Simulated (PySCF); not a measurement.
Gas-phase reaction: 2 GeH₃ + 5 O → Ge₂O₂ + 3 H₂O

Computed with PySCF and rigid-rotor harmonic-oscillator thermochemistry at 1 bar. † marks an energy on the PBE0/def2-TZVP geometry and frequencies; other levels use their own. CCSD(T) freezes the core. 6-31G* has spherical d functions here. Open shells (unrestricted): GeH₃ (multiplicity 2), O (multiplicity 3, electronic degeneracy 9); the rest are closed-shell singlets. Spin-orbit splitting is ignored; it lowers the true energy and changes the entropy of O. B3LYP is the form with VWN-RPA correlation. Ge: all electrons, no relativistic terms. GeH₃, Ge₂O₂: computed as isolated molecules; such fragments, hydroxides, amides, oligomers or adducts are transient or little studied in the gas. CCSD(T) isn't extrapolated to the basis-set limit; its ΔH°(298 K) is -2336.8 kJ in def2-SVP and -2554.3 kJ in def2-TZVPP. The harmonic model lacks anharmonicity and excited electronic states, which grow with temperature; levels with a mode under 35 cm⁻¹ are left out.

ΔH° and ΔS° at 298 K: B3LYP/6-31G* -2441 kJ, -401 J/K; BLYP/def2-TZVP† -2678 kJ, -404 J/K; CCSD(T)/def2-SVP† -2337 kJ, -404 J/K; CCSD(T)/def2-TZVPP† -2554 kJ, -404 J/K.

With the heat capacities included, give log10 K (1 bar) at 800, 1000, 1400, 2000, 2500 K from B3LYP/6-31G*, BLYP/def2-TZVP†, CCSD(T)/def2-SVP†, CCSD(T)/def2-TZVPP†.


```tsv
T (K)	B3LYP/6-31G*	BLYP/def2-TZVP†	CCSD(T)/def2-SVP†	CCSD(T)/def2-TZVPP†
800	137.9	153.2	131.0	145.2
1000	105.8	118.0	100.2	111.6
1400	69.0	77.7	64.9	73.0
2000	41.1	47.2	38.3	44.0
2500	28.1	32.9	25.7	30.3
```
